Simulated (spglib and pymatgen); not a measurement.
An unreduced description of a crystal follows.

```
CELL_PARAMETERS angstrom
     -1.14221     0.35091     6.54380
      5.05984    -8.21797    -2.07593
     -0.72088     3.46304     3.75318
ATOMIC_POSITIONS crystal
  Cu 0.61510 0.83656 0.12041
  Cu 0.11894 0.33271 0.60887
  Cu 0.28048 0.67118 0.45502
  Cu 0.78433 0.16733 0.44733
  Cu 0.61510 0.83656 0.61656
  Cu 0.78433 0.16733 0.94348
  Ga 0.28305 0.66861 0.94861
  Ga 0.11638 0.33528 0.11528
```

Q: Determine the space group and list the independent atoms.

A: Hexagonal, point group 6/mmm, Pearson symbol hP8; the primitive cell holds 8 atoms. Sites, in one of the equivalent choices of origin:

Space group P6₃/mmc (No. 194); a = b = 5.1574 Å, c = 4.2012 Å, α = β = 90.00°, γ = 120.00°

```tsv
atom	site	symmetry	x	y	z
Ga	2d	-6m2	0.6667	0.3333	0.2500
Cu	6h	mm2	0.1654	0.3308	0.2500
```

Structure: Materials Project mp-865798, relaxed with DFT. By spglib and pymatgen, symprec 0.01 Å.
